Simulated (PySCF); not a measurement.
Gas-phase reaction: CdCl₂ = Cd + 2 Cl

Energies from PySCF, thermal terms from the rigid-rotor harmonic-oscillator model, ideal gas at 1 bar. † marks an energy on the PBE0/def2-TZVP geometry and frequencies; other levels use their own. CCSD(T) freezes the core. Open shells (unrestricted): Cl (multiplicity 2, electronic degeneracy 6); the rest are closed-shell singlets. Spin-orbit splitting is ignored; it lowers the true energy and changes the entropy of Cl. Cd: scalar-relativistic def2 core potential, no spin-orbit coupling. CCSD(T) isn't extrapolated to the basis-set limit; its ΔH°(298 K) is 504.8 kJ in def2-SVP and 525.5 kJ in def2-TZVPP. The harmonic model lacks anharmonicity and excited electronic states, which grow with temperature; levels with a mode under 35 cm⁻¹ are left out. Soft modes under 120 cm⁻¹ make the harmonic entropy rough for CdCl₂.

```csv
level,"ΔE electronic, kJ","ΔH°(298 K), kJ","ΔS°(298 K), J/K","ΔG°(1400 K), kJ"
BLYP/def2-TZVP†,494,493,218,186
CCSD(T)/def2-SVP†,506,505,218,198
M06-2X/def2-TZVP†,562,560,218,253
PBE/def2-SVP,561,560,217,254
r2SCAN/def2-TZVP†,574,572,218,266
```
ΔH° is lowest at BLYP/def2-TZVP† and highest at r2SCAN/def2-TZVP†. No reference value is set beside these.
